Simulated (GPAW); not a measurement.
Worked example: relaxation of cell and atoms of Li2S (P1, 3 atoms in the cell) in GPAW.

Method of the run: PBE, GPAW PAW datasets PBE (gpaw-data 1.0.1) (plane waves; GPAW).

```
CELL_PARAMETERS angstrom
      0.00000     2.86000     2.86000
      2.86000     0.00000     2.86000
      2.86000     2.86000     0.00000
ATOMIC_POSITIONS crystal
  Li 0.24969 0.21607 0.25865
  Li 0.73156 0.75944 0.72872
  S  0.01875 0.02449 0.01263
```

Reference input (self-consistent single point, DFT PBE, plane waves, GPAW PAW datasets PBE (gpaw-data 1.0.1)): mode = pw; ecut = 600 eV; xc = PBE; kpts = 5 5 5; mesh shift (steps) = 0 0 0; occupations.name = fermi-dirac; occupations.width = 0.02 eV; nbands = -8; convergence.forces = 0.001 eV/Å; convergence.bands = -6; symmetry.symmorphic = false; symmetry.tolerance = 0.0005. This run's input differs from it in these lines:

```diff
@@ -1,2 +1,4 @@
 from ase import Atoms
+from ase.filters import FrechetCellFilter
+from ase.optimize import BFGS
 from ase.units import GPa
@@ -18,3 +20,3 @@
             nbands=-8,
-            convergence={'forces': 0.001, 'bands': -6},
+            convergence={'forces': 0.001, 'density': 1e-05, 'bands': -6},
             symmetry={'symmorphic': False, 'tolerance': 0.0005},
@@ -24,2 +26,10 @@
 atoms.calc = calc
+
+target = FrechetCellFilter(atoms)
+
+opt = BFGS(target, logfile='-')
+converged = opt.run(fmax=0.02, steps=40)
+print('Relaxation converged:', converged)
+print('Cell:', atoms.cell.cellpar().round(4))
+print(atoms.get_scaled_positions().round(5))
```

Output, abridged:

```
     iter     time        total  log10-change:
                         energy   eigst   dens  force
iter:   1 --:--:--   -11.900287   +0.61
iter:   2 --:--:--   -11.872425   -0.84  -0.93
iter:   3 --:--:--   -11.757113   -1.87  -0.95
iter:   4 --:--:--   -11.756797   -3.42  -1.31
iter:   5 --:--:--   -11.768995   -2.27  -1.33
iter:   6 --:--:--   -11.765954   -3.53  -1.93
iter:   7 --:--:--   -11.765981c  -4.51  -2.42
iter:   8 --:--:--   -11.765954c  -4.76  -2.63
iter:   9 --:--:--   -11.765952c  -6.37  -3.01
iter:  10 --:--:--   -11.765955c  -5.79  -3.12
iter:  11 --:--:--   -11.765955c  -7.43c -3.86
iter:  12 --:--:--   -11.765955c  -8.60c -3.88
iter:  13 --:--:--   -11.765955c  -8.01c -3.91
iter:  14 --:--:--   -11.765955c  -8.32c -4.05
iter:  15 --:--:--   -11.765955c  -7.61c -4.14
iter:  16 --:--:--   -11.765955c  -8.89c -4.51
iter:  17 --:--:--   -11.765955c  -9.84c -4.63
iter:  18 --:--:--   -11.765955c -10.35c -4.66
iter:  19 --:--:--   -11.765955c  -9.36c -4.69
iter:  20 --:--:--   -11.765955c -10.55c -5.08c
iter:  21 --:--:--   -11.765955c  -9.93c -5.09c -4.04c
Converged after 21 iterations.

Dipole moment: (-3.769925, -3.226399, -4.375370) |e|*Ang

Energy contributions relative to reference atoms: (reference = -11263.195538)

Kinetic:        +14.495288
Potential:      -13.931517
External:        +0.000000
XC:             -12.397109
Entropy (-ST):   -0.000000
Local:           +0.067383
SIC:             +0.000000
--------------------------
Free energy:    -11.765955
Extrapolated:   -11.765955

Showing only first 2 kpts
 Kpt  Band  Eigenvalues  Occupancy
  0     2      1.28014    2.00000
  0     3      1.47167    2.00000
  0     4      5.53846    0.00000
  0     5      7.63131    0.00000

  1     2      1.11049    2.00000
  1     3      1.27855    2.00000
  1     4      6.35369    0.00000
  1     5      7.88879    0.00000

Fermi level: 2.76761

Gap: 3.567 eV
Transition (v -> c):
   [... lines left out ...]
Direct gap: 4.067 eV
Occupation numbers: Fermi-Dirac:
Atomic positions and initial magnetic moments
Free energy:    -11.799036
Fermi level: 2.75809
Gap: 3.570 eV
Direct gap: 4.062 eV
Occupation numbers: Fermi-Dirac:
Atomic positions and initial magnetic moments
Free energy:    -11.902602
   [... lines left out ...]
  1 Li    0.00104    0.01154    0.00052
  2 S    -0.00682   -0.00664   -0.00739

BFGS:   12 --:--:--      -11.937317        0.012562
Relaxation converged: True
Cell: [ 4.0574  4.0478  4.059  59.9178 59.9391 59.9168]
[[2.5031e-01 2.4884e-01 2.5047e-01]
 [7.4946e-01 7.5094e-01 7.4933e-01]
 [2.3000e-04 2.5000e-04 1.9000e-04]]
Energy (eV): -11.937317
Stress (GPa, Voigt): [ 0.0111  0.0658 -0.0013  0.0675 -0.0366  0.087 ]
```

The run converged. GPAW prints stress with tension positive. 

Summary of the result:
Free energy E − TS (from the program's reference atoms): -11.9373 eV
Top of the valence band (on the code's own zero): 1.37 eV
Gap on the k-point mesh: 3.66 eV
Pressure: -0.03 GPa
Largest force (vector length): 0.012 eV/Å
Final cell: a = 4.0574 Å, b = 4.0478 Å, c = 4.0590 Å, α = 59.92°, β = 59.94°, γ = 59.92°
Final volume per atom: 15.69 Å³
Relaxation steps: 12

The starting cell has typed, rounded lattice constants, without a prior relaxation at this level. Its atoms were displaced at random from the sites of space group no. 225.

Cost on one core of a shared machine: roughly 8 min.
